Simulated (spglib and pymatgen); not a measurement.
ErTiClO$_{3}$ structure problem

```
CELL_PARAMETERS angstrom
      4.91005    -1.95097     0.00000
      4.91005     1.95097     0.00000
     -2.85323     0.00000     9.44911
ATOMIC_POSITIONS crystal
  Er 0.72121 0.72121 0.20620
  Er 0.27879 0.27879 0.79380
  Ti 0.11820 0.11820 0.43009
  Ti 0.88180 0.88180 0.56991
  Cl 0.38487 0.38487 0.09432
  Cl 0.61513 0.61513 0.90568
  O  0.15204 0.15204 0.25286
  O  0.84796 0.84796 0.74714
  O  0.33307 0.33307 0.56456
  O  0.66693 0.66693 0.43544
  O  0.07917 0.07917 0.62516
  O  0.92083 0.92083 0.37484
```

Question: Write the same structure as an XYZ file.

Answer: 
```xyz
12
Lattice="4.9101 -1.9510 0.0000 4.9101 1.9510 0.0000 -2.8532 0.0000 9.4491" Properties=species:S:1:pos:R:3 pbc="T T T"
Er     6.4940     0.0000     1.9484
Er     0.4729     0.0000     7.5007
Ti    -0.0664     0.0000     4.0640
Ti     7.0333     0.0000     5.3851
Cl     3.5103     0.0000     0.8912
Cl     3.4565     0.0000     8.5579
O      0.7716     0.0000     2.3893
O      6.1953     0.0000     7.0598
O      1.6600     0.0000     5.3346
O      5.3069     0.0000     4.1145
O     -1.0063     0.0000     5.9072
O      7.9731     0.0000     3.5419
```

Coordinates from mp-1212930 of the Materials Project (computed, not measured). Worked out with spglib and pymatgen to 0.01 Å.
